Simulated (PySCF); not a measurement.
These are B3LYP-D3(BJ)/def2-TZVP // B3LYP-D3(BJ)/def2-SVP run with PySCF values and carry that method's errors. Isolated molecules, 0 K electronic values unless said otherwise. One relaxed conformer stands for a flexible species; it need not be the lowest. B3LYP has the VWN-RPA correlation part, as in Gaussian. Delta-SCF ions had no search for a lower state. Excitations are Tamm–Dancoff values on a coarser integration grid. The basis has no diffuse functions, so Rydberg states are missing or too high.

Reference species (SMILES): `C=CC(=C)c1ccc([SiH3])cc1` (C–C–C–C torsion -170°, C–C–C–C torsion -127°) (neutral, multiplicity 1).

```
Property                                 Result
--------------------------------------  -------
S1 excitation (TDA)                     4.78 eV
T1 excitation (TDA)                     3.06 eV
vertical ionisation energy (Delta-SCF)  8.15 eV
```

Changed species: `C(/c1ccccc1)(C=C)=C/[SiH3]` (C–C–C–C torsion -174°, C–C–C–C torsion -118°).

Predict the effect on the S1 excitation (TDA), T1 excitation (TDA) and vertical ionisation energy (Delta-SCF).

the S1 excitation (TDA) falls by 0.07 eV, to 4.71 eV; the T1 excitation (TDA) falls by 0.10 eV, to 2.96 eV; the vertical ionisation energy (Delta-SCF) goes up by 0.06 eV, to 8.21 eV.
